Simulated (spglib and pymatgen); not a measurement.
Space group Cm (No. 8); a = 11.3376 Å, b = 4.9449 Å, c = 7.8581 Å, α = 90.00°, β = 133.46°, γ = 90.00°

```json
[
 {"atom": "Ba", "site": "2a", "symmetry": "m", "x": "0.2499", "y": "0.5000", "z": "0.1907"},
 {"atom": "Ba", "site": "2a", "symmetry": "m", "x": "0.2506", "y": "0.0000", "z": "0.8094"},
 {"atom": "Al", "site": "2a", "symmetry": "m", "x": "0.0769", "y": "0.5000", "z": "0.4172"},
 {"atom": "Ga", "site": "2a", "symmetry": "m", "x": "0.4238", "y": "0.0000", "z": "0.5827"},
 {"atom": "Ga", "site": "2a", "symmetry": "m", "x": "0.0761", "y": "0.0000", "z": "0.2367"},
 {"atom": "Ga", "site": "2a", "symmetry": "m", "x": "0.4226", "y": "0.5000", "z": "0.7633"}
]
```

Question: Generate every atomic position in the conventional cell.

Answer: 12 atoms, in fractional coordinates:

```
atom       x       y       z
----  ------  ------  ------
Ba    0.2500  0.5000  0.1907
Ba    0.7500  0.0000  0.1907
Ba    0.2506  0.0000  0.8094
Ba    0.7506  0.5000  0.8094
Al    0.0769  0.5000  0.4172
Al    0.5769  0.0000  0.4172
Ga    0.4238  0.0000  0.5827
Ga    0.9238  0.5000  0.5827
Ga    0.0761  0.0000  0.2367
Ga    0.5761  0.5000  0.2367
Ga    0.4226  0.5000  0.7633
Ga    0.9226  0.0000  0.7633
```

Structure: Materials Project mp-1228405, relaxed with DFT. By spglib and pymatgen, symprec 0.01 Å.
